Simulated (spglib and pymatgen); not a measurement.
## CeCoGeH: one structure

A powder of CeCoGeH is tetragonal.

Simulated powder pattern, Cu Kα, λ = 1.54184 Å (kinematic, ideal powder, no thermal factors, no anomalous dispersion; the 18 strongest lines at most, above 1 %, up to 2θ = 90°):

| 2θ (°) | I/Imax (%) |
|---|---|
| 12.26 | 15 |
| 25.10 | 22 |
| 31.04 | 43 |
| 33.16 | 100 |
| 33.49 | 22 |
| 37.38 | 8.4 |
| 40.05 | 66 |
| 44.48 | 55 |
| 51.75 | 6.2 |
| 55.72 | 28 |
| 56.59 | 43 |
| 59.46 | 8.3 |
| 60.55 | 11 |
| 64.72 | 17 |
| 73.51 | 7.6 |
| 73.93 | 24 |
| 74.68 | 9.3 |
| 78.90 | 17 |

Problem. What lattice and cell parameters give these lines?

Solution. Centring P, a = b = 4.074 Å, c = 7.217 Å, α = β = γ = 90.00°. Lines: 12.26° (001), 25.10° (101), 31.04° (110), 33.16° (102), 33.49° (111), 37.38° (003), 40.05° (112), 44.48° (200), 51.75° (211), 55.72° (104), 56.59° (212), 59.46° (203), 60.55° (114), 64.72° (220), 73.51° (310), 73.93° (214), 74.68° (302), 78.90° (312). The structure behind the pattern has space group P4/nmm, origin choice 1 (No. 129); the lines alone need not fix it.

The structure is the DFT-relaxed one (GGA, GGA+U or r2SCAN) of Materials Project entry mp-644499. (spglib and pymatgen; tolerance 0.01 Å.)
